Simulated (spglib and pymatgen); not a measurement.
# Rb2LiBiCl6 in Fm-3m

Space group Fm-3m (No. 225); a = b = c = 10.628 Å, α = β = γ = 90.00°

| atom | site | symmetry | x | y | z |
|---|---|---|---|---|---|
| Rb | 8c | -43m | 0.2500 | 0.2500 | 0.2500 |
| Li | 4b | m-3m | 0.5000 | 0.5000 | 0.5000 |
| Bi | 4a | m-3m | 0.0000 | 0.0000 | 0.0000 |
| Cl | 24e | 4m.m | 0.0000 | 0.0000 | 0.2555 |

Question: Expand the sites to the full conventional cell.

Answer: 40 atoms, in fractional coordinates:

```csv
atom,x,y,z
Rb,0.2500,0.2500,0.2500
Rb,0.2500,0.2500,0.7500
Rb,0.2500,0.7500,0.2500
Rb,0.2500,0.7500,0.7500
Rb,0.7500,0.2500,0.2500
Rb,0.7500,0.2500,0.7500
Rb,0.7500,0.7500,0.2500
Rb,0.7500,0.7500,0.7500
Li,0.0000,0.0000,0.5000
Li,0.0000,0.5000,0.0000
Li,0.5000,0.0000,0.0000
Li,0.5000,0.5000,0.5000
Bi,0.0000,0.0000,0.0000
Bi,0.0000,0.5000,0.5000
Bi,0.5000,0.0000,0.5000
Bi,0.5000,0.5000,0.0000
Cl,0.0000,0.0000,0.2555
Cl,0.0000,0.0000,0.7445
Cl,0.0000,0.2445,0.5000
Cl,0.0000,0.2555,0.0000
Cl,0.0000,0.5000,0.2445
Cl,0.0000,0.5000,0.7555
Cl,0.0000,0.7445,0.0000
Cl,0.0000,0.7555,0.5000
Cl,0.2445,0.0000,0.5000
Cl,0.2445,0.5000,0.0000
Cl,0.2555,0.0000,0.0000
Cl,0.2555,0.5000,0.5000
Cl,0.5000,0.0000,0.2445
Cl,0.5000,0.0000,0.7555
Cl,0.5000,0.2445,0.0000
Cl,0.5000,0.2555,0.5000
Cl,0.5000,0.5000,0.2555
Cl,0.5000,0.5000,0.7445
Cl,0.5000,0.7445,0.5000
Cl,0.5000,0.7555,0.0000
Cl,0.7445,0.0000,0.0000
Cl,0.7445,0.5000,0.5000
Cl,0.7555,0.0000,0.5000
Cl,0.7555,0.5000,0.0000
```

Coordinates from mp-1110684 of the Materials Project (computed, not measured). Worked out with spglib and pymatgen to 0.01 Å.
